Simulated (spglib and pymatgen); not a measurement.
Space group P4/nmm, origin choice 1 (No. 129); a = b = 4.774 Å, c = 10.807 Å, α = β = γ = 90.00°

```json
[
 {"atom": "Ba", "site": "2c", "symmetry": "4mm", "x": "0.0000", "y": "0.5000", "z": "0.2443"},
 {"atom": "Sb", "site": "2b", "symmetry": "-4m2", "x": "0.5000", "y": "0.5000", "z": "0.5000"},
 {"atom": "Sb", "site": "2c", "symmetry": "4mm", "x": "0.5000", "y": "0.0000", "z": "0.1227"},
 {"atom": "Pd", "site": "2a", "symmetry": "-4m2", "x": "0.0000", "y": "0.0000", "z": "0.0000"},
 {"atom": "Pd", "site": "2c", "symmetry": "4mm", "x": "0.5000", "y": "0.0000", "z": "0.3776"}
]
```

**Question.** How many optical modes are there at Γ, of which symmetry, and which show in IR and Raman spectra?

**Answer.** Point group 4/mmm, 10 atoms in the primitive cell, 30 modes. Γ = 3A1g + 2B1g + 5Eg + 5A2u + 5Eu. Acoustic: A2u + Eu. IR active: 4A2u + 4Eu. Raman active: 3A1g + 2B1g + 5Eg. Silent: none. (Labels as in phonopy's character tables, standard setting.)

Structure: Materials Project mp-1079967, relaxed with DFT. Worked out with spglib and pymatgen to 0.01 Å.
